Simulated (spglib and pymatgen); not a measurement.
```
CELL_PARAMETERS angstrom
      2.86638    -5.24855     0.00000
      2.86638     5.24855     0.00000
      0.00000     0.00000     4.74144
ATOMIC_POSITIONS crystal
  Ti 0.17907 0.82093 0.25000
  Ti 0.82093 0.17907 0.75000
  Ti 0.16799 0.31441 0.25000
  Ti 0.83201 0.68559 0.75000
  Ti 0.31441 0.16799 0.75000
  Ti 0.68559 0.83201 0.25000
  Sn 0.66730 0.33270 0.25000
  Sn 0.33270 0.66730 0.75000
```

Give the reciprocal lattice vectors (with 2π) and the volume of the Brillouin zone.

rows in 1/Å:
```
 1.0960  -0.5986   0.0000
 1.0960   0.5986   0.0000
 0.0000   0.0000   1.3252
```

Zone volume 1.739 Å⁻³.

Reduce the Γ-centred 5×5×5 Monkhorst–Pack mesh by symmetry and time reversal: how many points are left?

27 of 125.

Structure: Materials Project mp-1079460, relaxed with DFT. Analysis: spglib and pymatgen, 0.01 Å.
